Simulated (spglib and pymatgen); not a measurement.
Simulated powder pattern, Cu Kα, λ = 1.54184 Å (kinematic, ideal powder, no thermal factors, no anomalous dispersion; the 14 strongest lines at most, above 1 %, up to 2θ = 90°):

| 2θ (°) | I/Imax (%) |
|---|---|
| 25.03 | 41 |
| 25.49 | 38 |
| 30.11 | 100 |
| 31.81 | 25 |
| 32.19 | 93 |
| 35.69 | 51 |
| 40.46 | 25 |
| 47.10 | 18 |
| 48.17 | 14 |
| 51.61 | 22 |
| 52.97 | 31 |
| 55.03 | 29 |
| 63.13 | 18 |
| 63.79 | 15 |

To which candidate does the pattern belong?
A. LaSi, Pnma (No. 62), a = 8.4926 Å, b = 4.0073 Å, c = 6.0695 Å, α = β = γ = 90.00°
B. LaSi2, I4₁/amd, origin choice 1 (No. 141), a = b = 4.3883 Å, c = 13.6102 Å, α = β = γ = 90.00°
C. La3Si2, P4/mbm (No. 127), a = b = 7.9560 Å, c = 4.4590 Å, α = β = γ = 90.00°
D. CoSi2, Fm-3m (No. 225), a = b = c = 5.3128 Å, α = β = γ = 90.00°

C, La3Si2, P4/mbm (No. 127), a = b = 7.9560 Å, c = 4.4590 Å, α = β = γ = 90.00°

Other candidates: CoSi2, DFT-relaxed, Materials Project mp-2379; LaSi2, DFT-relaxed, Materials Project mp-2062; LaSi, DFT-relaxed, Materials Project mp-1860.

The structure is the DFT-relaxed one (GGA, GGA+U or r2SCAN) of Materials Project entry mp-10162. Analysis: spglib and pymatgen, 0.01 Å.
